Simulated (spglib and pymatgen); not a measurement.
## RbTlBr3 in R3c

Space group R3c, hexagonal axes (No. 161); a = b = 8.229 Å, c = 20.152 Å, α = β = 90.00°, γ = 120.00°

```
atom  site  symmetry       x       y       z
----  ----  --------  ------  ------  ------
Rb      6a        3.  0.0000  0.0000  0.2264
Tl      6a        3.  0.0000  0.0000  0.4954
Br     18b         1  0.0901  0.3278  0.0832
```

Problem. Generate every atomic position in the conventional cell.

Solution. 30 atoms, in fractional coordinates:

| atom | x | y | z |
|---|---|---|---|
| Rb | 0.0000 | 0.0000 | 0.2264 |
| Rb | 0.0000 | 0.0000 | 0.7264 |
| Rb | 0.3333 | 0.6667 | 0.3931 |
| Rb | 0.3333 | 0.6667 | 0.8931 |
| Rb | 0.6667 | 0.3333 | 0.0597 |
| Rb | 0.6667 | 0.3333 | 0.5597 |
| Tl | 0.0000 | 0.0000 | 0.4954 |
| Tl | 0.0000 | 0.0000 | 0.9954 |
| Tl | 0.3333 | 0.6667 | 0.1621 |
| Tl | 0.3333 | 0.6667 | 0.6621 |
| Tl | 0.6667 | 0.3333 | 0.3287 |
| Tl | 0.6667 | 0.3333 | 0.8287 |
| Br | 0.0055 | 0.4290 | 0.7500 |
| Br | 0.0055 | 0.5766 | 0.2500 |
| Br | 0.0901 | 0.3278 | 0.0833 |
| Br | 0.0901 | 0.7623 | 0.5833 |
| Br | 0.2377 | 0.3278 | 0.5833 |
| Br | 0.2377 | 0.9099 | 0.0833 |
| Br | 0.3389 | 0.0956 | 0.4167 |
| Br | 0.3389 | 0.2432 | 0.9167 |
| Br | 0.4234 | 0.4290 | 0.2500 |
| Br | 0.4234 | 0.9945 | 0.7500 |
| Br | 0.5710 | 0.5766 | 0.7500 |
| Br | 0.5710 | 0.9945 | 0.2500 |
| Br | 0.6722 | 0.7623 | 0.0833 |
| Br | 0.6722 | 0.9099 | 0.5833 |
| Br | 0.7568 | 0.0956 | 0.9167 |
| Br | 0.7568 | 0.6611 | 0.4167 |
| Br | 0.9044 | 0.2432 | 0.4167 |
| Br | 0.9044 | 0.6611 | 0.9167 |

Structure: Materials Project mp-998606, relaxed with DFT. (spglib and pymatgen; tolerance 0.01 Å.)
